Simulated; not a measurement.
```
CELL_PARAMETERS angstrom
     -1.60109     1.60109     3.52015
      1.60109    -1.60109     3.52015
      1.60109     1.60109    -3.52015
ATOMIC_POSITIONS crystal
  Co 0.00000 0.00000 0.00000
  Si 0.33455 0.33455 0.00000
  Si 0.66545 0.66545 0.00000
```

**Question.** Compute the reciprocal basis b1, b2, b3 (a_i·b_j = 2π δ_ij).

**Answer.** rows in 1/Å:
```
0.0000  1.9622  0.8925
1.9622  0.0000  0.8925
1.9622  1.9622  0.0000
```

Zone volume 6.872 Å⁻³.

**Question.** Reduce the Γ-centred 10×10×10 Monkhorst–Pack mesh by symmetry and time reversal: how many points are left?

**Answer.** 102 of 1000.

The structure was relaxed: PBE, not spin-polarised, no dispersion term. This is a model phase: the elements were set into a structure type, and it need not exist. Worked out with spglib and pymatgen to 0.01 Å.
